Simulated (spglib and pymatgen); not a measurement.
**RbFe(SeO4)2: one structure**

The cell below is in an arbitrary setting: basis, origin, orientation and order of atoms are not standard.

```
RbFe(SeO4)2
1.0
   -0.62273    -8.10580    -6.37040
   -2.03643     0.53098    -4.82247
    2.49768    -6.86883   -10.42232
Fe O Rb Se
1 8 1 2
Direct
  0.92483   0.53031   0.58952
  0.15641   0.71302   0.50442
  0.53426   0.34760   0.83361
  0.74212   0.13974   0.91871
  0.19976   0.25538   0.92285
  0.31540   0.29873   0.34543
  0.10754   0.76189   0.26033
  0.64991   0.80524   0.25618
  0.69325   0.92088   0.67462
  0.42483   0.03031   0.58952
  0.46472   0.99043   0.25618
  0.38495   0.07019   0.92285
```

Find the space group, the conventional cell and the occupied Wyckoff positions.

Trigonal, point group 32, Pearson symbol hP12; the primitive cell holds 12 atoms. Sites, in one of the equivalent choices of origin:

Space group P321 (No. 150); a = b = 5.2617 Å, c = 8.8875 Å, α = β = 90.00°, γ = 120.00°

```json
[
 {"atom": "Rb", "site": "1a", "symmetry": "32.", "x": "0.0000", "y": "0.0000", "z": "0.0000"},
 {"atom": "Fe", "site": "1b", "symmetry": "32.", "x": "0.0000", "y": "0.0000", "z": "0.5000"},
 {"atom": "Se", "site": "2d", "symmetry": "3..", "x": "0.6667", "y": "0.3333", "z": "0.2934"},
 {"atom": "O", "site": "2d", "symmetry": "3..", "x": "0.6667", "y": "0.3333", "z": "0.1083"},
 {"atom": "O", "site": "6g", "symmetry": "1", "x": "0.3292", "y": "0.0851", "z": "0.3535"}
]
```

Coordinates from mp-22038 of the Materials Project (computed, not measured). By spglib and pymatgen, symprec 0.01 Å.
